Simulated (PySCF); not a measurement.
Members of the series CXY, Y = methyl; each row names its spin state. Isolated molecules, 0 K electronic values unless said otherwise. One relaxed conformer stands for each flexible species; it need not be the lowest. Strings in code marks are SMILES.

These are PySCF with PBE-D3(BJ)/def2-TZVP // B3LYP-D3(BJ)/def2-TZVP values and carry that method's errors. 

A: X = cyano, multiplicity 3 (`C[C]C#N` (lower triplet))
B: X = H, multiplicity 3 (`[CH]C` (lower triplet))
C: X = chloro, multiplicity 3 (`C[C]Cl` (triplet; the order of the spin states depends on the level))

**Question.** Pick the species with the lowest highest occupied spin orbital.

**Answer.** A (-5.76 eV); next is B (-4.67 eV).
